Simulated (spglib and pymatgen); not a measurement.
Cs₂WCl₆: one structure

This cell was written in a non-standard basis with a shifted origin.

```
Cs2WCl6
1.0
   -5.18929    -5.18929     0.00000
    0.00000    -5.18929    -5.18929
    0.00000    -5.18929     5.18929
Cl Cs W
6 2 1
Direct
  0.74571   0.27863   0.66670
  0.28503   0.27863   0.66670
  0.28503   0.27863   0.12738
  0.28503   0.73931   0.66670
  0.28503   0.73931   0.12738
  0.82435   0.73931   0.12738
  0.78503   0.75897   0.64704
  0.78503   0.25897   0.14704
  0.28503   0.50897   0.89704
```

### Question
Reduce this cell to its standard setting and name the space group.

### Answer
Cubic, point group m-3m, Pearson symbol cF36; the primitive cell holds 9 atoms. Sites, in one of the equivalent choices of origin:

Space group Fm-3m (No. 225); a = b = c = 10.379 Å, α = β = γ = 90.00°

```csv
atom,site,symmetry,x,y,z
Cs,8c,-43m,0.2500,0.2500,0.2500
W,4a,m-3m,0.0000,0.0000,0.0000
Cl,24e,4m.m,0.0000,0.0000,0.2303
```

Structure: Materials Project mp-30234, relaxed with DFT. (spglib and pymatgen; tolerance 0.01 Å.)
